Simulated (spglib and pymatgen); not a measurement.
## Tm$_{2}$S$_{2}$O in P2₁/c

Space group P2₁/c (No. 14); a = 8.185 Å, b = 6.797 Å, c = 6.798 Å, α = γ = 90.00°, β = 99.51°

```
atom  site  symmetry       x       y       z
----  ----  --------  ------  ------  ------
Tm      4e         1  0.1389  0.0533  0.2492
Tm      4e         1  0.5749  0.1460  0.3244
S       4e         1  0.0747  0.7226  0.0305
S       4e         1  0.3184  0.3690  0.4190
O       4e         1  0.6167  0.4130  0.1500
```

Problem. How many optical modes are there at Γ, of which symmetry, and which show in IR and Raman spectra?

Solution. Point group 2/m, 20 atoms in the primitive cell, 60 modes. Γ = 15Ag + 15Bg + 15Au + 15Bu. Acoustic: Au + 2Bu. IR active: 14Au + 13Bu. Raman active: 15Ag + 15Bg. Silent: none. (Labels as in phonopy's character tables, standard setting.)

Coordinates from mp-8763 of the Materials Project (computed, not measured). Worked out with spglib and pymatgen to 0.01 Å.
